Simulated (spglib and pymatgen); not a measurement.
## Eu₅Sn₃H: a form to analyse

```cif
data_H4Eu20Sn12
_chemical_formula_sum 'Eu20 Sn12 H4'
_space_group_name_H-M_alt 'I4/mcm'
_space_group_IT_number 140
_space_group_name_Hall '-I 4 2c'
_cell_length_a 8.43442
_cell_length_b 8.43442
_cell_length_c 15.23968
_cell_angle_alpha 90.000
_cell_angle_beta 90.000
_cell_angle_gamma 90.000
loop_
_atom_site_label
_atom_site_type_symbol
_atom_site_symmetry_multiplicity
_atom_site_Wyckoff_symbol
_atom_site_fract_x
_atom_site_fract_y
_atom_site_fract_z
_atom_site_occupancy
Eu1 Eu 4 c 0.00000 0.00000 0.00000 1
Eu2 Eu 16 l 0.33556 0.16444 0.15130 1
Sn1 Sn 4 a 0.00000 0.00000 0.25000 1
Sn2 Sn 8 h 0.12329 0.37671 0.00000 1
H1 H 4 b 0.00000 0.50000 0.25000 1
```

Problem. Which lines does a powder of this crystal give with Cu Kα radiation (λ = 1.54184 Å)?

Solution. Simulated powder pattern, Cu Kα, λ = 1.54184 Å (kinematic, ideal powder, no thermal factors, no anomalous dispersion; the 30 strongest lines at most, above 1 %, up to 2θ = 90°):

```csv
2θ (°),I/Imax (%),hkl
24.12,3.7,(202)
24.31,4.4,(211)
27.79,12,(114)
29.50,100,(213)
29.96,11,(220)
31.65,29,(204)
33.60,47,(310)
35.34,13,(006)
42.55,3.8,(323)
44.70,6.0,(411)
45.63,4.2,(330)
47.74,3.9,(008)
47.94,12,(413)
48.25,6.3,(420)
48.27,4.9,(217)
49.56,11,(316)
51.88,12,(334)
56.74,4.9,(406)
59.00,6.5,(336)
59.64,7.8,(318)
59.87,7.7,(219)
61.07,8.6,(514)
62.01,12,(523)
62.27,3.8,(440)
62.28,5.6,(417)
66.52,4.9,(600)
74.40,3.6,(543)
75.54,4.5,(624)
84.50,3.6,(3 1 12)
87.18,3.9,(644)
```

The structure is the DFT-relaxed one (GGA, GGA+U or r2SCAN) of Materials Project entry mp-1188090. Analysis: spglib and pymatgen, 0.01 Å.
